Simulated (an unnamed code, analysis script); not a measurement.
## FeP: non-collinear orders: cost of one run

unnamed code; unnamed-code DFT on spinors from a typed pattern of moment directions; PBEsol, PAW set soft_1; PAW set soft_1. The cell holds 8 atoms.

File input.yaml:

```yaml
crystal:
  lattice:
    - [0.0, -3.093, 0.0]
    - [-5.187, 0.0, 0.0]
    - [0.0, 0.0, -5.793]
  atoms:
    - { symbol: Fe, position: [0.25, 0.005, 0.8], spin: 0.44, spin_axis: [0.051653, 0.925945, 0.37411] }
    - { symbol: Fe, position: [0.75, 0.995, 0.2], spin: 0.44, spin_axis: [-0.287476, 0.878171, 0.382327] }
    - { symbol: Fe, position: [0.75, 0.495, 0.3], spin: 0.44, spin_axis: [0.223109, -0.632277, -0.741922] }
    - { symbol: Fe, position: [0.25, 0.505, 0.7], spin: 0.44, spin_axis: [-0.751071, 0.335762, 0.568469] }
    - { symbol: P, position: [0.25, 0.19, 0.43] }
    - { symbol: P, position: [0.75, 0.81, 0.57] }
    - { symbol: P, position: [0.75, 0.31, 0.93] }
    - { symbol: P, position: [0.25, 0.69, 0.07] }
kpoints:
  mp_grid: { grid: [12, 8, 7] }
hamiltonian:
  xc: pbesol
  pseudopotentials: { kind: paw, paw: { folder: soft_1 }, xc_functional: pbe }
scf:
  occupations: { method: fermi_dirac, width: 0.05 }
  max_iter: 120
  convergence: { dr2_threshold: 1.0e-08 }
  lower_state_search: "off"
basis:
  ecutwfc: 420.0
magnetization:
  noncollinear: true
output:
  write_density: true
  write_potential: true
  elf: true
  volumetric_format: npy
```

Run with:

```bash
> dft run input.yaml --threads 2 --pin off --max-ram 5632MiB --backend cpu --events-out ev --progress --plain --runs-dir out
```

For reference, a run of the same kind (8 atoms, 140 k-points, 102 bands, 1,817 plane waves and two-component spinors; 16 SCF cycles) took 3.8 min and 2 GiB on the same hardware.

What time and memory should one allow on 2 threads of Arm Neoverse V1, shared host?

A cutoff of 420 eV is a sphere of radius 10.5 Å⁻¹, so a cell of 93 Å³ holds about V·G³/6π² = 1,816 plane waves. Symmetry cuts the 12×8×7 mesh from 672 to 392 points. The run has 392 k-points, 102 bands, 1,817 plane waves and two-component spinors. Taking the work of a cycle as k-points × spins × bands × plane waves, that is 2.8 times the reference, or 11 min at the reference's 16 cycles. The run needed 57 SCF cycles, which makes it about 38 min. One copy of the wavefunctions takes 2.2 GiB at 16 bytes a coefficient, against 0.77 GiB in the reference; grids, projectors and work arrays come on top. Measured: about 44 min, with a peak of 4.7 GiB. The estimate holds within 25 %.

[Logs and program files are shortened in this print: banners, set-up blocks, solver, clock and traceback lines can be left out without a mark of their own.]

[Logs are printed without paths, hosts, clocks, repeated set-up lines and the standing remarks that a program may print on its own settings, such as how far it seeks lower states.]

[Hosts, paths, dates, database ids (printed as entryN), source tags and the programs' standing remarks are cut or masked in the printed files.]
